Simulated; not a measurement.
Worked example: relaxation of cell and atoms of C (Fd-3m, 2 atoms in the cell).

Computed with PBE, PAW files (plane waves).

The change in words: atoms on their sites; basis.ecutwfc: 420 eV → 295 eV; relax: default → cell and atoms. Reference geometry:
```
CELL_PARAMETERS angstrom
      0.00000     1.79242     1.79242
      1.79242     0.00000     1.79242
      1.79242     1.79242     0.00000
ATOMIC_POSITIONS crystal
  C  0.00805 0.00805 0.00805
  C  0.25000 0.25000 0.25000
```

Reference input (self-consistent single point, DFT, PBE, plane waves, PAW files): basis.ecutwfc = 420 eV; kpoints.mp_grid.grid = 12 12 12; hamiltonian.xc = pbe; hamiltonian.pseudopotentials = {kind: paw} (the program's default PAW files); scf.occupations.method = fermi_dirac; scf.occupations.width = 0.01 eV. This run's input differs from it in these lines:

Input for the program:
```diff
@@ -7,6 +7,6 @@
   atoms:
-    - { symbol: C, position: [0.008053, 0.008053, 0.008053] }
+    - { symbol: C, position: [0.000000, 0.000000, 0.000000] }
     - { symbol: C, position: [0.250000, 0.250000, 0.250000] }
 basis:
-  ecutwfc: 420.0 eV
+  ecutwfc: 295.0 eV
 kpoints:
@@ -18,2 +18,4 @@
   occupations: { method: fermi_dirac, width: 0.01 eV }
+relax:
+  cell: {}
 output:
```

Output, abridged:

```
   [... SCF lines of the steps left out ...]
relax step   1: F+E_penalty+E_count = -501.42482824 eV  Δ(F+E_penalty+E_count) = +0.000e0 eV  max|allowed force component| = 3.007e-17 eV/Å  Δτ_max = 0.0000 Å  P = -4.056 GPa  Ω = 11.517 Å³  (6 SCF iters, dr2 threshold 1.00e-7 eV, accepted)
relax step   2: F+E_penalty+E_count = -501.43199712 eV  Δ(F+E_penalty+E_count) = -7.169e-3 eV  max|allowed force component| = 6.476e-17 eV/Å  Δτ_max = 0.0000 Å  P = -1.296 GPa  Ω = 11.451 Å³  energy of the carried Pulay correction = +6.060e-3 eV  (6 [...]
   [... lines left out ...]
relax step   5: F+E_penalty+E_count = -501.42635067 eV  Δ(F+E_penalty+E_count) = -7.445e-4 eV  max|allowed force component| = 2.267e-16 eV/Å  Δτ_max = 0.0000 Å  P = -0.012 GPa  Ω = 11.412 Å³  energy of the carried Pulay correction = +7.359e-4 eV  (6 [...]
relax step   6: F+E_penalty+E_count = -501.42471810 eV  Δ(F+E_penalty+E_count) = +1.633e-3 eV  max|allowed force component| = 2.082e-16 eV/Å  Δτ_max = 0.0000 Å  P = +0.001 GPa  Ω = 11.412 Å³  stress off target by 7.43e-4 GPa  SCF on the basis [...]
basis re-selected at this cell: Δ(F+E_penalty+E_count) = +1.633e-3 eV, ΔP = +0.013 GPa vs the last step
the relaxation is at rest under the 48 symmetry operations that the run kept from its start: a minimum is not shown …
Stability not checked: this state was not tested for a lower state beside it, because too few of the mixer's solves of this state at the end of the SCF gave a …
Free energy (F): -501.424718 eV
Internal energy: -501.424718 eV  (E = F + TS)
   [... lines left out ...]
Fermi energy:    15.324767 eV
   [... lines left out ...]
  cell:  # Å, volume = 11.4123 Å³
    - [2.8581852497023704e-34, 1.7869559805899728, 1.7869559805899728]
    - [1.7869559805899728, 4.299220152755654e-35, 1.7869559805899728]
    - [1.7869559805899728, 1.7869559805899728, 1.8550338807260508e-34]
  atoms:
    - { symbol: C, position: [-2.882087682903027e-35, 2.1545704037236223e-35, 3.077957719605173e-36] }
    - { symbol: C, position: [0.25, 0.25, 0.25] }
```

The run converged.  The full log also holds: “iter 4 did not close the SCF: its close was put off for the readings that it lacked (scf_convergence_deferred on its scf_iter line)”. The full log also holds: “iter 5 did not close the SCF: its close was put off for the readings that it lacked (scf_convergence_deferred on its scf_iter line)”.

Summary of the result:
```
Quantity                                                                             Value
------------------------------------------------  ----------------------------------------
Free energy E − TS (on the zero of these files)                               -501.4247 eV
Top of the valence band (on the code's own zero)                                  13.26 eV
Gap on the k-point mesh                                                            4.13 eV
Pressure                                                                          0.00 GPa
Final cell                                        a = b = c = 2.5271 Å, α = β = γ = 60.00°
Final volume per atom                                                              5.71 Å³
Relaxation steps                                                                         6
```

The starting cell has typed, rounded lattice constants, without a prior relaxation at this level. Its lattice was rescaled by up to half a per cent. The relaxation keeps the symmetry of its start, so its end need not be a minimum. The program's pressure includes its estimate of the finite-basis (Pulay) stress. Without the estimate this run gives -15.01 GPa. The cutoff lies below the one recommended for these files.
